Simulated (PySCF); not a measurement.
Gas-phase reaction: 4 AlO + 5 H₂O = 3 Al(OH)₃ + AlH

Method: PySCF energies plus ideal-gas RRHO corrections (1 bar). † marks an energy on the PBE0/def2-TZVP geometry and frequencies. Open shells (unrestricted): AlO (multiplicity 2); the rest are closed-shell singlets. Al(OH)₃: computed as isolated molecules; such fragments, hydroxides, amides, oligomers or adducts are transient or little studied in the gas.

BLYP/def2-TZVP† gives ΔH°(298 K) = -1579 kJ.

Problem. What do ωB97X-V/def2-TZVP†, LDA/def2-TZVP†, r2SCAN/def2-TZVP† give?

Solution. ωB97X-V/def2-TZVP†: -1867 kJ; LDA/def2-TZVP†: -1815 kJ; r2SCAN/def2-TZVP†: -1763 kJ. For scale, ΔH°(298 K) is -1579 kJ at this level, -1843 kJ at ωB97M-V/def2-TZVP†, and runs from -1891 to -1579 kJ over the 14 levels computed.
